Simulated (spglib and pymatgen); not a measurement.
**Rb₂GdCl₅ structure problem**

The cell below is in an arbitrary setting: basis, origin, orientation and order of atoms are not standard.

```
Rb2GdCl5
1.0
    4.63112     9.02272   -12.16105
    1.68518    11.54345     2.86929
    3.80842     8.11482    15.41602
Cl Gd Rb
20 4 8
Direct
  0.40992   0.08968   0.78988
  0.59110   0.37008   0.82830
  0.00546   0.95572   0.24266
  0.82428   0.81808   0.56148
  0.57409   0.86766   0.55491
  0.11211   0.26887   0.11568
  0.05462   0.06646   0.87558
  0.59110   0.22732   0.47106
  0.30327   0.38655   0.80684
  0.30327   0.77653   0.91686
  0.84129   0.83326   0.32211
  0.84129   0.17774   0.47763
  0.00546   0.81296   0.88542
  0.36076   0.95418   0.68172
  0.05462   0.09122   0.35082
  0.57409   0.21214   0.71043
  0.40992   0.23244   0.14712
  0.36076   0.97894   0.15696
  0.82428   0.67532   0.20424
  0.11211   0.65885   0.22570
  0.38717   0.41755   0.69194
  0.02821   0.63547   0.83298
  0.38717   0.40993   0.19956
  0.02821   0.62785   0.34060
  0.14891   0.96405   0.12908
  0.26647   0.73817   0.74664
  0.75723   0.59059   0.39422
  0.65815   0.79799   0.79514
  0.65815   0.45481   0.63832
  0.75723   0.24741   0.23740
  0.14891   0.30723   0.28590
  0.26647   0.08135   0.90346
```

Reduce this cell to its standard setting and name the space group.

Orthorhombic, point group mmm, Pearson symbol oP32; the primitive cell holds 32 atoms. Sites, in one of the equivalent choices of origin:

Space group Pnma (No. 62); a = 13.1789 Å, b = 8.7786 Å, c = 8.2012 Å, α = β = γ = 90.00°

| atom | site | symmetry | x | y | z |
|---|---|---|---|---|---|
| Rb | 8d | 1 | 0.1716 | 0.0046 | 0.9458 |
| Gd | 4c | .m. | 0.0038 | 0.2500 | 0.4295 |
| Cl | 4c | .m. | 0.1722 | 0.2500 | 0.6164 |
| Cl | 8d | 1 | 0.0714 | 0.5428 | 0.3406 |
| Cl | 4c | .m. | 0.0124 | 0.2500 | 0.0969 |
| Cl | 4c | .m. | 0.3050 | 0.2500 | 0.1544 |

Structure: Materials Project mp-1209447, relaxed with DFT. By spglib and pymatgen, symprec 0.01 Å.
